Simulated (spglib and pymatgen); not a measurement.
Space group P2₁/c (No. 14); a = 5.9385 Å, b = 12.2396 Å, c = 8.8952 Å, α = 90.00°, β = 106.13°, γ = 90.00°

```json
[
 {"atom": "Y", "site": "4e", "symmetry": "1", "x": "0.2394", "y": "0.0619", "z": "0.4160"},
 {"atom": "Y", "site": "4e", "symmetry": "1", "x": "0.6357", "y": "0.2427", "z": "0.1578"},
 {"atom": "Se", "site": "4e", "symmetry": "1", "x": "0.0430", "y": "0.1579", "z": "0.0169"},
 {"atom": "Se", "site": "4e", "symmetry": "1", "x": "0.3680", "y": "0.4853", "z": "0.3205"},
 {"atom": "O", "site": "4e", "symmetry": "1", "x": "0.0196", "y": "0.1783", "z": "0.2024"},
 {"atom": "O", "site": "4e", "symmetry": "1", "x": "0.1346", "y": "0.4842", "z": "0.1457"},
 {"atom": "O", "site": "4e", "symmetry": "1", "x": "0.2147", "y": "0.7753", "z": "0.0753"},
 {"atom": "O", "site": "4e", "symmetry": "1", "x": "0.2480", "y": "0.2531", "z": "0.0073"},
 {"atom": "O", "site": "4e", "symmetry": "1", "x": "0.5940", "y": "0.4047", "z": "0.0813"},
 {"atom": "O", "site": "4e", "symmetry": "1", "x": "0.4453", "y": "0.0889", "z": "0.2220"}
]
```

Question: How many optical modes are there at Γ, of which symmetry, and which show in IR and Raman spectra?

Answer: Point group 2/m, 40 atoms in the primitive cell, 120 modes. Γ = 30Ag + 30Bg + 30Au + 30Bu. Acoustic: Au + 2Bu. IR active: 29Au + 28Bu. Raman active: 30Ag + 30Bg. Silent: none. (Labels as in phonopy's character tables, standard setting.)

Structure: Materials Project mp-769404, relaxed with DFT. By spglib and pymatgen, symprec 0.01 Å.
